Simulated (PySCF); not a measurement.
Ligand exchange on a metal centre used in film growth or etching (Hf OH-NH2). All species are isolated molecules in the gas phase. One relaxed conformer stands for each flexible species; it need not be the lowest.

The HOMO–LUMO gap from two functionals at the same geometries (BP86-D3(BJ)/def2-SVP), both in PySCF: PBE-D3(BJ)/def2-TZVP and B3LYP-D3(BJ)/def2-TZVP. B3LYP has the VWN-RPA correlation part, as in Gaussian. 

```json
[
 {"species": "0 of 4 OH replaced by NH2 ([Hf(OH)4])", "PBE-D3(BJ)/def2-TZVP (eV)": "6.09", "B3LYP-D3(BJ)/def2-TZVP (eV)": "7.89"},
 {"species": "2 of 4 OH replaced by NH2", "PBE-D3(BJ)/def2-TZVP (eV)": "4.61", "B3LYP-D3(BJ)/def2-TZVP (eV)": "6.16"},
 {"species": "3 of 4 OH replaced by NH2", "PBE-D3(BJ)/def2-TZVP (eV)": "4.69", "B3LYP-D3(BJ)/def2-TZVP (eV)": "6.22"},
 {"species": "4 of 4 OH replaced by NH2 ([Hf(NH2)4])", "PBE-D3(BJ)/def2-TZVP (eV)": "4.70", "B3LYP-D3(BJ)/def2-TZVP (eV)": "6.24"}
]
```

Over these rows, drawn at random from the members with no instability flagged (it was tested for open shells, ions and some series alone), PBE minus B3LYP-D3(BJ): mean -1.60 eV, from -1.80 eV to -1.53 eV.
